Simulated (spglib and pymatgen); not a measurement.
Film: Nd3Ga10Ni, Pmmm (No. 47), a = 4.2401 Å, b = 4.2477 Å, c = 15.1795 Å, α = β = γ = 90.00°.

Substrate: GaN, P6₃mc (No. 186), a = b = 3.1889 Å, c = 5.1924 Å, α = β = 90.00°, γ = 120.00°; face (100).

Problem. How well do low-index faces of Nd3Ga10Ni match GaN (100)? Give a small common cell within about 3 % in length and 1 % in angle.

Solution. This is not unique; one that fits is lattice matching after Zur and McGill, cells up to 250 Å², about 3 % in length and 1 % in angle, strain as put on the film; geometry alone, chemistry at the interface ignored.

```
film face  film meshes  substrate meshes  area (Å²)  side 1 (Å)  side 2 (Å)  angle (°)  strain 1 (%)  strain 2 (%)
---------  -----------  ----------------  ---------  ----------  ----------  ---------  ------------  ------------
(100)                3                12      198.7       12.76       15.58       90.0          +0.1          +2.6
(010)                3                12      198.7       12.76       15.58       90.0          +0.3          +2.6
(001)               10                11      182.1        6.09       29.89       89.9          +1.5          -0.4
(110)                2                11      182.1        6.09       29.89       89.9          +1.5          -1.5
```

GaN: The structure is the DFT-relaxed one (GGA, GGA+U or r2SCAN) of Materials Project entry mp-804.

Structure: Materials Project mp-1104426, relaxed with DFT. (spglib and pymatgen; tolerance 0.01 Å.)
